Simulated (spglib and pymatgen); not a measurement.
```cif
data_Dy6Sm2
_chemical_formula_sum 'Sm2 Dy6'
_space_group_name_H-M_alt 'P63/mmc'
_space_group_IT_number 194
_space_group_name_Hall '-P 6c 2c'
_cell_length_a 7.33388
_cell_length_b 7.33388
_cell_length_c 5.61660
_cell_angle_alpha 90.000
_cell_angle_beta 90.000
_cell_angle_gamma 120.000
loop_
_atom_site_label
_atom_site_type_symbol
_atom_site_symmetry_multiplicity
_atom_site_Wyckoff_symbol
_atom_site_fract_x
_atom_site_fract_y
_atom_site_fract_z
_atom_site_occupancy
Sm1 Sm 2 d 0.66667 0.33333 0.25000 1
Dy1 Dy 6 h 0.16556 0.33112 0.25000 1
```

### Question
Compute the powder pattern for Cu Kα radiation (λ = 1.54184 Å).

### Answer
Simulated powder pattern, Cu Kα, λ = 1.54184 Å (kinematic, ideal powder, no thermal factors, no anomalous dispersion; the 30 strongest lines at most, above 1 %, up to 2θ = 90°):

```
2θ (°)  d (Å)  I/Imax (%)         hkl
------  -----  ----------  ----------
28.10   3.176          24  (2 0 -2 0)
31.87   2.808          23      (0002)
32.39   2.764         100  (2 0 -2 1)
42.99   2.104          15  (2 0 -2 2)
49.73   1.833          20  (2 2 -4 0)
57.11   1.613          20  (2 0 -2 3)
58.09   1.588         3.2  (4 0 -4 0)
60.28   1.535          23  (2 2 -4 2)
60.60   1.528          17  (4 0 -4 1)
66.60   1.404         2.8      (0004)
67.80   1.382         4.0  (4 0 -4 2)
73.78   1.284         3.1  (2 0 -2 4)
79.08   1.211         7.8  (4 0 -4 3)
79.92   1.200         2.5  (4 2 -6 0)
82.11   1.174          14  (4 2 -6 1)
87.50   1.115         8.3  (2 2 -4 4)
88.61   1.104         4.0  (4 2 -6 2)
```

Coordinates from mp-972534 of the Materials Project (computed, not measured). Analysis: spglib and pymatgen, 0.01 Å.
